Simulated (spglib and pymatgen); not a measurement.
## Pr$_{2}$NiO$_{4}$ in I4/mmm

Space group I4/mmm (No. 139); a = b = 3.8815 Å, c = 12.4453 Å, α = β = γ = 90.00°

```tsv
atom	site	symmetry	x	y	z
Pr	4e	4mm	0.0000	0.0000	0.3643
Ni	2a	4/mmm	0.0000	0.0000	0.0000
O	4e	4mm	0.0000	0.0000	0.1779
O	4c	mmm.	0.0000	0.5000	0.0000
```

Problem. What layers does a cut along (001) meet, and what is the surface unit cell?

Solution. Surface mesh 3.882 Å × 3.882 Å, angle 90.0°, area 15.07 Å². The stacking repeats (up to a lateral shift) every 6.223 Å. Layers (atoms within 0.1 Å grouped), per mesh:

```
layer  height (Å)  atoms  formal charge  gap to next (Å)
-----  ----------  -----  -------------  ---------------
1            0.00      O             -2             0.53
2            0.53     Pr             +3             1.69
3            2.21  Ni O2             -2             1.69
4            3.90     Pr             +3             0.53
5            4.43      O             -2             1.79
```

With formal charges Pr +3, Ni +2, O -2: the layers are charged, but a repeat unit that starts at layer 1 has no dipole, Tasker type II (non-polar for that cut).

The structure is the DFT-relaxed one (GGA, GGA+U or r2SCAN) of Materials Project entry mp-18839. By spglib and pymatgen, symprec 0.01 Å.
